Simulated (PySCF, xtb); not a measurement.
C3H4O2, SMILES C(/O)=C/C=O. Other conformers were not sampled.

Harmonic wavenumbers (cm⁻¹) from GFN2-xTB (xtb) at its own minimum, in rising order: 252, 285, 370, 489, 782, 832, 834, 910, 971, 1034, 1120, 1199, 1290, 1359, 1396, 1566, 1684, 2826, 2853, 3036, 3143.

Q: What does ωB97X-D3(BJ)/def2-SVP (PySCF 2.14.0) give at its own minimum? (Estimate from the structure and the level; the computed values follow.)

A: 293, 298, 399, 527, 788, 903, 967, 1028, 1040, 1065, 1125, 1307, 1411, 1425, 1504, 1680, 1780, 3025, 3162, 3213, 3263. Paired by order, the mean absolute difference is 94 cm⁻¹ and the zero-point energies are 40.4 and 43.2 kcal/mol.
